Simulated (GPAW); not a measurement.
Band structure of CuInSe2 (I-42d, 8 atoms in the cell).

```
CELL_PARAMETERS angstrom
     -2.83971     2.83971     5.70891
      2.83971    -2.83971     5.70891
      2.83971     2.83971    -5.70891
ATOMIC_POSITIONS crystal
  In 0.50000 0.50000 0.00000
  In 0.25000 0.75000 0.50000
  Cu 0.00000 0.00000 0.00000
  Cu 0.75000 0.25000 0.50000
  Se 0.87500 0.89500 0.52000
  Se 0.10500 0.62500 0.98000
  Se 0.37500 0.35500 0.48000
  Se 0.64500 0.12500 0.02000
```

Level of theory: PBE, GPAW PAW datasets PBE (gpaw-data 1.0.1) (plane waves; GPAW).

Settings: mode = pw; ecut = 800 eV; xc = PBE; kpts = 3 3 3; mesh shift (steps) = 0 0 0; occupations.name = fermi-dirac; occupations.width = 0.01 eV; nbands = -12; symmetry.symmorphic = false; symmetry.tolerance = 0.0005; maxiter = 100; bandpath_npoints = 40.

The starting cell has typed, rounded lattice constants, without a prior relaxation at this level. Its lattice was rescaled by a random factor within 2.5 % of one. Spin polarisation is off. The run gives no clean gap (levels at the Fermi energy touch, overlap or are partly filled at this smearing), which alone does not show that the compound is a metal.

Levels in eV from the Fermi level, bands 33 to 40:
```json
[
 {"point": "Γ", "33": "-1.61", "34": "-0.03", "35": "-0.03", "36": "-0.01", "37": "0.00", "38": "1.85", "39": "2.33", "40": "3.95"},
 {"point": "X", "33": "-0.85", "34": "-0.85", "35": "-0.53", "36": "-0.53", "37": "1.22", "38": "1.22", "39": "3.30", "40": "3.30"},
 {"point": "Y", "33": "-0.88", "34": "-0.88", "35": "-0.72", "36": "-0.72", "37": "1.48", "38": "1.48", "39": "3.81", "40": "3.81"},
 {"point": "S", "33": "-1.44", "34": "-1.16", "35": "-0.78", "36": "-0.66", "37": "2.19", "38": "2.35", "39": "2.53", "40": "3.38"},
 {"point": "Z", "33": "-1.19", "34": "-1.19", "35": "-0.94", "36": "-0.94", "37": "1.83", "38": "1.83", "39": "2.01", "40": "2.01"},
 {"point": "S1", "33": "-1.44", "34": "-1.16", "35": "-0.78", "36": "-0.66", "37": "2.19", "38": "2.35", "39": "2.53", "40": "3.38"},
 {"point": "N", "33": "-1.28", "34": "-1.25", "35": "-1.13", "36": "-0.59", "37": "2.30", "38": "2.71", "39": "3.19", "40": "3.87"},
 {"point": "P", "33": "-0.85", "34": "-0.85", "35": "-0.70", "36": "-0.70", "37": "1.60", "38": "1.60", "39": "3.04", "40": "3.04"},
 {"point": "Y1", "33": "-0.88", "34": "-0.88", "35": "-0.72", "36": "-0.72", "37": "1.48", "38": "1.48", "39": "3.81", "40": "3.81"}
]
```

No band crosses the Fermi level by more than 0.03 eV along this path.
